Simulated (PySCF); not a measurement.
Gas-phase reaction: 2 Cu + HCl → CuH + CuCl

Method: PySCF energies plus ideal-gas RRHO corrections (1 bar). † marks an energy on the PBE0/def2-TZVP geometry and frequencies. CCSD(T) freezes the core. Open shells (unrestricted): Cu (multiplicity 2); the rest are closed-shell singlets. Cu: all electrons, no relativistic terms. CCSD(T) isn't extrapolated to the basis-set limit. Warning, large T1 diagnostic: CuCl, CuH (CCSD(T)/def2-SVP†, CCSD(T)/def2-TZVPP†).

```json
[
 {"level": "BLYP/def2-TZVP†", "ΔH°(298 K), kJ": "-174"},
 {"level": "CCSD(T)/def2-SVP†", "ΔH°(298 K), kJ": "___"},
 {"level": "CCSD(T)/def2-TZVPP†", "ΔH°(298 K), kJ": "___"},
 {"level": "PBE/def2-TZVP†", "ΔH°(298 K), kJ": "-186"},
 {"level": "PBE0/def2-SVP†", "ΔH°(298 K), kJ": "-200"}
]
```

Question: What belongs in the gaps?

Answer: 
- CCSD(T)/def2-SVP†, ΔH°(298 K), kJ: -172
- CCSD(T)/def2-TZVPP†, ΔH°(298 K), kJ: -177
